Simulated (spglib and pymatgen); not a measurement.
GdNi$_{2}$ in Fd-3m

Space group Fd-3m, origin choice 1 (No. 227); a = b = c = 7.1461 Å, α = β = γ = 90.00°

| atom | site | symmetry | x | y | z |
|---|---|---|---|---|---|
| Gd | 8a | -43m | 0.0000 | 0.0000 | 0.0000 |
| Ni | 16d | .-3m | 0.6250 | 0.6250 | 0.6250 |

The cell is strained by -3 % along [111]; perpendicular directions and fractional coordinates are kept.

Task: Which space group has the crystal after this change?

Result: Trigonal, point group -3m (order 12, from 48), Pearson symbol hR6. Sites in one of the equivalent settings:

Space group R-3m, hexagonal axes (No. 166); a = 5.0531 Å, b = 5.0531 Å, c = 12.0062 Å, α = 90.00°, β = 90.00°, γ = 120.00°

```
atom  site  symmetry       x       y       z
----  ----  --------  ------  ------  ------
Gd      6c        3m  0.0000  0.0000  0.1250
Ni      3b       -3m  0.0000  0.0000  0.5000
Ni      9e      .2/m  0.0000  0.5000  0.0000
```

The structure is the DFT-relaxed one (GGA, GGA+U or r2SCAN) of Materials Project entry mp-543019. By spglib and pymatgen, symprec 0.01 Å.
